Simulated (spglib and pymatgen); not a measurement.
Space group I4/mmm (No. 139); a = 5.2791 Å, b = 5.2791 Å, c = 10.4831 Å, α = 90.00°, β = 90.00°, γ = 90.00°

| atom | site | symmetry | x | y | z |
|---|---|---|---|---|---|
| La | 4d | -4m2 | 0.0000 | 0.5000 | 0.2500 |
| La | 2b | 4/mmm | 0.0000 | 0.0000 | 0.5000 |
| Sm | 2a | 4/mmm | 0.0000 | 0.0000 | 0.0000 |

Problem. What layers does a cut along (101) meet, and what is the surface unit cell?

Solution. Surface mesh 5.279 Å × 6.435 Å, angle 114.2°, area 30.98 Å². The stacking repeats (up to a lateral shift) every 4.715 Å. Layers (atoms within 0.1 Å grouped), per mesh:

| layer | height (Å) | atoms | gap to next (Å) |
|---|---|---|---|
| 1 | 0.00 | La | 1.18 |
| 2 | 1.18 | Sm | 1.18 |
| 3 | 2.36 | La | 1.18 |
| 4 | 3.54 | La | 1.18 |

The structure is the DFT-relaxed one (GGA, GGA+U or r2SCAN) of Materials Project entry mp-1185147. (spglib and pymatgen; tolerance 0.01 Å.)
